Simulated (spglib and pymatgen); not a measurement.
## AlSiHO4 structure problem

An unreduced description of a crystal follows.

```
CELL_PARAMETERS angstrom
      7.82741    -0.66340    -3.11357
      2.75730    -6.39272     4.58155
      4.28334    -1.01424    -5.70988
ATOMIC_POSITIONS crystal
  Al 0.92056 0.93990 0.27317
  Al 0.38484 0.52950 0.68027
  Al 0.33096 0.02950 0.23415
  Al 0.97444 0.43990 0.71929
  H  0.66802 0.68570 0.27415
  H  0.63738 0.78370 0.67929
  H  0.73538 0.18570 0.70679
  H  0.57002 0.28370 0.24665
  O  0.85691 0.33991 0.25212
  O  0.70889 0.47407 0.76739
  O  0.57710 0.60691 0.29438
  O  0.11777 0.97407 0.85851
  O  0.33407 0.24824 0.17092
  O  0.98388 0.10691 0.38760
  O  0.97133 0.22116 0.78252
  O  0.18763 0.49533 0.09493
  O  0.94425 0.74824 0.06074
  O  0.36115 0.72116 0.89270
  O  0.32152 0.36249 0.56584
  O  0.23807 0.83991 0.37096
  O  0.59651 0.99533 0.18605
  O  0.72830 0.86249 0.65906
  O  0.06733 0.62949 0.58248
  O  0.44849 0.12949 0.70132
  Si 0.04283 0.82157 0.76707
  Si 0.21657 0.14783 0.73237
  Si 0.26257 0.64783 0.18637
  Si 0.08883 0.32157 0.22107
```

Determine the space group and list the independent atoms.

Monoclinic, point group 2/m, Pearson symbol mP28; the primitive cell holds 28 atoms. Sites, in one of the equivalent choices of origin:

Space group P2₁/c (No. 14); a = 7.0736 Å, b = 4.4073 Å, c = 9.2888 Å, α = 90.00°, β = 129.93°, γ = 90.00°

```
atom  site  symmetry       x       y       z
----  ----  --------  ------  ------  ------
Al      4e         1  0.3591  0.0269  0.0643
Si      4e         1  0.0936  0.4770  0.1805
H       4e         1  0.6383  0.4663  0.1873
O       4e         1  0.1075  0.7044  0.3469
O       4e         1  0.1256  0.3094  0.0204
O       4e         1  0.3620  0.3051  0.3756
O       4e         1  0.6301  0.2966  0.2579
```

Structure: Materials Project mp-643829, relaxed with DFT. Analysis: spglib and pymatgen, 0.01 Å.
